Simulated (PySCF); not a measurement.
Gas-phase reaction: 2 SiH2Cl2 + 2 HO2 + 3 SiCl3 ⇌ SiH2Cl + 4 SiCl3OH

Energies from PySCF, thermal terms from the rigid-rotor harmonic-oscillator model, ideal gas at 1 bar. † marks an energy on the PBE0/def2-TZVP geometry and frequencies; other levels use their own. CCSD(T) freezes the core. Open shells (unrestricted): HO2 (multiplicity 2), SiCl3 (multiplicity 2), SiH2Cl (multiplicity 2); the rest are closed-shell singlets. SiH2Cl, SiCl3OH: computed as isolated molecules; such fragments, hydroxides, amides, oligomers or adducts are transient or little studied in the gas. CCSD(T) isn't extrapolated to the basis-set limit; its ΔH°(298 K) is -1595.4 kJ in def2-SVP and -1702.4 kJ in def2-TZVPP. The harmonic model lacks anharmonicity and excited electronic states, which grow with temperature; levels with a mode under 35 cm⁻¹ are left out. Internal rotation in SiCl3OH is treated as a harmonic vibration of one conformer, which makes the entropy rough.

ΔH° and ΔS° at 298 K: BLYP/def2-TZVP† -1489 kJ, -320 J/K; CCSD(T)/def2-SVP† -1595 kJ, -320 J/K; PBE/def2-TZVP† -1526 kJ, -320 J/K; PBE0/def2-QZVP† -1609 kJ, -320 J/K; PBE0/def2-TZVP -1597 kJ, -320 J/K.

Task: With the heat capacities included, give log10 K (1 bar) at 600, 800, 1400, 1600, 1800 K from BLYP/def2-TZVP†, CCSD(T)/def2-SVP†, PBE/def2-TZVP†, PBE0/def2-QZVP†, PBE0/def2-TZVP.

Result: 
```tsv
T (K)	BLYP/def2-TZVP†	CCSD(T)/def2-SVP†	PBE/def2-TZVP†	PBE0/def2-QZVP†	PBE0/def2-TZVP
600	113.2	122.5	116.5	123.7	122.7
800	81.1	88.1	83.6	89.0	88.2
1400	40.2	44.1	41.6	44.7	44.2
1600	33.4	36.9	34.6	37.3	36.9
1800	28.2	31.3	29.3	31.7	31.3
```
